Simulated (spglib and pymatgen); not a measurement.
## TaFe4W in P-3m1

Space group P-3m1 (No. 164); a = b = 4.770 Å, c = 7.898 Å, α = β = 90.00°, γ = 120.00°

```tsv
atom	site	symmetry	x	y	z
Ta	2d	3m.	0.3333	0.6667	0.4231
Fe	1b	-3m.	0.0000	0.0000	0.5000
Fe	1a	-3m.	0.0000	0.0000	0.0000
Fe	6i	.m.	0.3390	0.1695	0.2520
W	2d	3m.	0.3333	0.6667	0.0470
```

In the conventional cell, repeated periodically, the Fe atom at (0.3390, 0.1695, 0.2520) of the first cell is removed; no atom relaxes.

Question: Give the symmetry of the changed crystal and its independent sites.

Answer: Monoclinic, point group m (order 2, from 12), Pearson symbol mS22. Sites in one of the equivalent settings:

Space group Cm (No. 8); a = 8.263 Å, b = 4.770 Å, c = 7.898 Å, α = 90.00°, β = 90.00°, γ = 90.00°

```tsv
atom	site	symmetry	x	y	z
Ta	2a	m	0.1667	0.5000	0.4231
Ta	2a	m	0.3333	0.0000	0.5769
Fe	2a	m	0.5000	0.5000	0.5000
Fe	2a	m	0.0000	0.0000	0.0000
Fe	4b	1	0.4153	0.2458	0.2520
Fe	4b	1	0.0847	0.2542	0.7480
Fe	2a	m	0.3305	0.5000	0.7480
W	2a	m	0.3333	0.0000	0.9530
W	2a	m	0.1667	0.5000	0.0470
```

The structure is the DFT-relaxed one (GGA, GGA+U or r2SCAN) of Materials Project entry mp-1217935. Analysis: spglib and pymatgen, 0.01 Å.
